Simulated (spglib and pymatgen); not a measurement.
A powder of Ba₂IBrF₂ is tetragonal.

Simulated powder pattern, Cu Kα1, λ = 1.54056 Å (kinematic, ideal powder, no thermal factors, no anomalous dispersion; the 18 strongest lines at most, above 1 %, up to 2θ = 90°):

| 2θ (°) | I/Imax (%) |
|---|---|
| 22.20 | 8.5 |
| 22.23 | 11 |
| 27.26 | 70 |
| 29.52 | 100 |
| 35.45 | 27 |
| 38.93 | 38 |
| 38.99 | 5.1 |
| 45.28 | 6.9 |
| 49.60 | 46 |
| 49.67 | 19 |
| 53.72 | 7.5 |
| 56.23 | 13 |
| 63.59 | 13 |
| 64.78 | 10 |
| 64.84 | 17 |
| 68.25 | 7.3 |
| 78.23 | 12 |
| 83.74 | 5.4 |

Question: What lattice and cell parameters give these lines?

Answer: Centring P, a = 4.6234 Å, b = 4.6234 Å, c = 7.9914 Å, α = 90.00°, β = 90.00°, γ = 90.00°. Lines: 22.20° (101), 22.23° (002), 27.26° (110), 29.52° (102), 35.45° (112), 38.93° (200), 38.99° (103), 45.28° (202), 49.60° (212), 49.67° (104), 53.72° (114), 56.23° (220), 63.59° (310), 64.78° (302), 64.84° (214), 68.25° (312), 78.23° (322), 83.74° (206). The structure behind the pattern has space group P4mm (No. 99); the lines alone need not fix it.

Structure: Materials Project mp-1228367, relaxed with DFT. By spglib and pymatgen, symprec 0.01 Å.
